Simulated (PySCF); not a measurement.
C2H3ClO2Si, SMILES Cl[SiH]1OC=CO1.

Coordinates come from a B3LYP-D3(BJ)/def2-SVP optimisation. This is a generated structure with no PubChem entry under its InChIKey; it may be hypothetical.

Computed with PySCF with PBE/def2-TZVP.

The total energy is -977.78716 hartree. The point group is Cs. The highest occupied level is -5.38 eV, the lowest empty level is -0.79 eV and the orbital gap comes out as 4.59 eV. The dipole moment is 0.99 D. The quadrupole, principal values (traceless, Buckingham form, about the centre of nuclear charge) is -3.83, -3.00, 6.83 D·Å, the mean static polarisability is 61.6 bohr³ (9.13 Å³) and the polarisability, principal values is 53.3, 56.8, 74.6 bohr³.
